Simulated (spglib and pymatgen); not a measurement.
Input:

```cif
data_Cs8Se4
_chemical_formula_sum 'Cs8 Se4'
_space_group_name_H-M_alt 'P 1'
_space_group_IT_number 1
_cell_length_a 5.54674
_cell_length_b 8.97522
_cell_length_c 12.15739
_cell_angle_alpha 90.000
_cell_angle_beta 116.515
_cell_angle_gamma 90.000
loop_
_space_group_symop_operation_xyz
  'x, y, z'
loop_
_atom_site_label
_atom_site_type_symbol
_atom_site_fract_x
_atom_site_fract_y
_atom_site_fract_z
_atom_site_occupancy
Cs1 Cs 0.58357 0.47435 0.82768 1
Cs2 Cs 0.41643 0.52565 0.17232 1
Cs3 Cs 0.41643 0.97435 0.67232 1
Cs4 Cs 0.58357 0.02565 0.32768 1
Cs5 Cs 0.17347 0.14595 0.92616 1
Cs6 Cs 0.82653 0.85405 0.07384 1
Cs7 Cs 0.82653 0.64595 0.57384 1
Cs8 Cs 0.17347 0.35405 0.42616 1
Se1 Se 0.85505 0.24491 0.61107 1
Se2 Se 0.14495 0.75509 0.38893 1
Se3 Se 0.14495 0.74491 0.88893 1
Se4 Se 0.85505 0.25509 0.11107 1
```

Question: Find the space group, the conventional cell and the occupied Wyckoff positions.

Answer: Monoclinic, point group 2/m, Pearson symbol mP12; the primitive cell holds 12 atoms. Sites, in one of the equivalent choices of origin:

Space group P2₁/c (No. 14); a = 5.547 Å, b = 8.975 Å, c = 12.157 Å, α = 90.00°, β = 116.52°, γ = 90.00°

```json
[
 {"atom": "Cs", "site": "4e", "symmetry": "1", "x": "0.5836", "y": "0.0257", "z": "0.3277"},
 {"atom": "Cs", "site": "4e", "symmetry": "1", "x": "0.1735", "y": "0.3540", "z": "0.4262"},
 {"atom": "Se", "site": "4e", "symmetry": "1", "x": "0.8550", "y": "0.2551", "z": "0.1111"}
]
```

The structure is the DFT-relaxed one (GGA, GGA+U or r2SCAN) of Materials Project entry mp-1011709. Worked out with spglib and pymatgen to 0.01 Å.
